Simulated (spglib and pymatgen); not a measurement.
Space group P2₁/c (No. 14); a = 9.681 Å, b = 5.714 Å, c = 9.691 Å, α = γ = 90.00°, β = 109.71°

```csv
atom,site,symmetry,x,y,z
La,4e,1,0.3687,0.0526,0.1182
La,4e,1,0.8703,0.4481,0.1191
Ni,2d,-1,0.5000,0.0000,0.5000
Ni,2a,-1,0.0000,0.0000,0.0000
Rh,4e,1,0.7491,0.0007,0.2499
O,4e,1,0.1280,0.2969,0.0796
O,4e,1,0.6273,0.2029,0.0784
O,4e,1,0.3246,0.2080,0.3739
O,4e,1,0.1742,0.7905,0.1264
O,4e,1,0.4201,0.4751,0.1721
O,4e,1,0.0819,0.5242,0.3294
```

### Question
How many optical modes are there at Γ, of which symmetry, and which show in IR and Raman spectra?

### Answer
Point group 2/m, 40 atoms in the primitive cell, 120 modes. Γ = 27Ag + 27Bg + 33Au + 33Bu. Acoustic: Au + 2Bu. IR active: 32Au + 31Bu. Raman active: 27Ag + 27Bg. Silent: none. (Labels as in phonopy's character tables, standard setting.)

Structure: Materials Project mp-1223214, relaxed with DFT. Worked out with spglib and pymatgen to 0.01 Å.
